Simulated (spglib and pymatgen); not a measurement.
PrO2: one structure

Here is the system:

```
PrO2
1.0
    0.00000     2.86253     2.86253
    2.86253     0.00000     2.86253
    2.86253     2.86253     0.00000
Pr O
1 2
Direct
  0.00000   0.00000   0.00000
  0.25000   0.25000   0.25000
  0.75000   0.75000   0.75000
```

Task: Reduce this cell to its standard setting and name the space group.

Result: Cubic, point group m-3m, Pearson symbol cF12, fluorite structure; the primitive cell holds 3 atoms. Sites, in one of the equivalent choices of origin:

Space group Fm-3m (No. 225); a = b = c = 5.7251 Å, α = β = γ = 90.00°

```
atom  site  symmetry       x       y       z
----  ----  --------  ------  ------  ------
Pr      4a      m-3m  0.0000  0.0000  0.0000
O       8c      -43m  0.2500  0.2500  0.2500
```

Coordinates from mp-1302 of the Materials Project (computed, not measured). Worked out with spglib and pymatgen to 0.01 Å.
